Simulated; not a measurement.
H4Si2, SMILES `[SiH][SiH3]` (excited triplet) (charge 0, multiplicity 3). This triplet is an excited state, 0.59 eV above the relaxed singlet at the level composite: frozen-core CCSD(T) with HF/cc-pVQZ and the correlation energy extrapolated as X^-3 from cc-pVTZ and cc-pVQZ, plus CCSDT(Q) minus CCSD(T) in cc-pVDZ // PBE0-D3(BJ)/def2-TZVP.

Cartesian coordinates (Å):
```xyz
6

Si     1.5521     0.6297     0.0389
Si    -0.6801     0.0195    -0.0361
H      2.6514    -0.3717     0.1603
H     -1.0913    -0.6947     1.2038
H     -1.4665     1.2732    -0.1610
H     -0.9657    -0.8560    -1.2059
```
Charge 0, spin multiplicity 3.

Problem. Give the natural occupations of the active orbitals, the CASSCF energy and the corrected energy for frozen-core fic-MRCISD+Q@CASSCF(12e,12o)/cc-pVTZ // PBE0-D3(BJ)/def2-TZVP.

Solution. 
```json
{
  "natural_occupations": "1.99, 1.98, 1.98, 1.98, 1.97, 1.00, 1.00, 0.03, 0.03, 0.02, 0.02, 0.02",
  "CASSCF energy": "-580.2139 Ha",
  "corrected_energy": "-580.4068 Ha",
  "weight_of_the_reference": "0.915"
}
```
